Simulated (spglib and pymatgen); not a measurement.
## Tl2NiP4H8O16 in P-1

```cif
data_H8NiO16P4Tl2
_chemical_formula_sum 'Tl2 Ni1 H8 P4 O16'
_space_group_name_H-M_alt 'P-1'
_space_group_IT_number 2
_space_group_name_Hall '-P 1'
_cell_length_a 7.06323
_cell_length_b 7.45435
_cell_length_c 7.72315
_cell_angle_alpha 82.253
_cell_angle_beta 73.084
_cell_angle_gamma 86.657
loop_
_space_group_symop_operation_xyz
  'x, y, z'
  '-x, -y, -z'
loop_
_atom_site_label
_atom_site_type_symbol
_atom_site_symmetry_multiplicity
_atom_site_Wyckoff_symbol
_atom_site_fract_x
_atom_site_fract_y
_atom_site_fract_z
_atom_site_occupancy
Tl1 Tl 2 i 0.89680 0.28800 0.20550 1
Ni1 Ni 1 e 0.50000 0.50000 0.00000 1
H1 H 2 i 0.06790 0.26700 0.58660 1
H2 H 2 i 0.26810 0.03430 0.95630 1
H3 H 2 i 0.37940 0.31520 0.33970 1
H4 H 2 i 0.39110 0.17900 0.19440 1
P1 P 2 i 0.24610 0.79850 0.25110 1
P2 P 2 i 0.34580 0.26440 0.73590 1
O1 O 2 i 0.26810 0.99040 0.15090 1
O2 O 2 i 0.06230 0.78330 0.42480 1
O3 O 2 i 0.25340 0.64880 0.13470 1
O4 O 2 i 0.58110 0.23490 0.64560 1
O5 O 2 i 0.26430 0.33110 0.57710 1
O6 O 2 i 0.25950 0.07190 0.82370 1
O7 O 2 i 0.68660 0.61090 0.11770 1
O8 O 2 i 0.45080 0.28900 0.21460 1
```

### Question
Do the factor-group analysis of the Γ-point phonons.

### Answer
Point group -1, 31 atoms in the primitive cell, 93 modes. Γ = 45Ag + 48Au. Acoustic: 3Au. IR active: 45Au. Raman active: 45Ag. Silent: none. (Labels as in phonopy's character tables, standard setting.)

Coordinates from mp-1203479 of the Materials Project (computed, not measured). By spglib and pymatgen, symprec 0.01 Å.
